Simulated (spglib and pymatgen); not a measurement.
SrNb₂Bi₂O₉: orthorhombic, a = 25.4047 Å, b = 5.6476 Å, c = 5.6885 Å, α = 90.00°, β = 90.00°, γ = 90.00°.

Q: Compute d for (3 -2 3) and (1 1 -1) and their interplanar angle.

A: d(3 -2 3) = 1.548 Å, d(1 1 -1) = 3.959 Å, angle between normals 157.5°; both lie in the zone [-1 6 5].

Q: Compute d for (131) and (3 -1 -2) and their interplanar angle.

A: d(131) = 1.783 Å, d(3 -1 -2) = 2.433 Å, angle between normals 131.0°; both lie in the zone [-1 1 -2].

Q: Give the spacings of the planes (-1 -1 3) and (112) and the angle between them.

A: d(-1 -1 3) = 1.793 Å, d(112) = 2.528 Å, angle between normals 46.3°; both lie in the zone [-1 1 0].

The structure is the DFT-relaxed one (GGA, GGA+U or r2SCAN) of Materials Project entry mp-23614. Analysis: spglib and pymatgen, 0.01 Å.
